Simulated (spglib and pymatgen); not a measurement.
Space group Cmcm (No. 63); a = 6.1796 Å, b = 14.6041 Å, c = 7.2378 Å, α = β = γ = 90.00°

| atom | site | symmetry | x | y | z |
|---|---|---|---|---|---|
| Cs | 4c | m2m | 0.0000 | 0.0464 | 0.7500 |
| Cs | 4c | m2m | 0.0000 | 0.2717 | 0.2500 |
| V | 4c | m2m | 0.0000 | 0.6151 | 0.2500 |
| F | 4c | m2m | 0.0000 | 0.7414 | 0.2500 |
| F | 4c | m2m | 0.0000 | 0.4924 | 0.2500 |
| F | 16h | 1 | 0.2807 | 0.1183 | 0.0696 |

### Question
List the spots of the zero-order Laue zone for the beam along [1 -1 0].

### Answer
one of each Friedel pair, out to 0.60 1/Å (kinematic intensities, thin crystal, no double diffraction; above 0.5 % of the strongest):

```
hkl     g (1/Å)  d (Å)  I (%)
------  -------  -----  -----
110       0.176  5.691    0.6
002       0.276  3.619    100
112       0.327  3.054    1.0
1 1 -2    0.327  3.054    1.0
221       0.378  2.648    3.8
2 2 -1    0.378  2.648    3.8
113       0.450  2.221    0.5
1 1 -3    0.450  2.221    0.5
330       0.527  1.897    4.3
223       0.543  1.840    1.5
2 2 -3    0.543  1.840    1.5
331       0.545  1.835     16
3 3 -1    0.545  1.835     16
004       0.553  1.809     43
332       0.595  1.680    8.2
3 3 -2    0.595  1.680    8.2
```

The structure is the DFT-relaxed one (GGA, GGA+U or r2SCAN) of Materials Project entry mp-27239. Analysis: spglib and pymatgen, 0.01 Å.
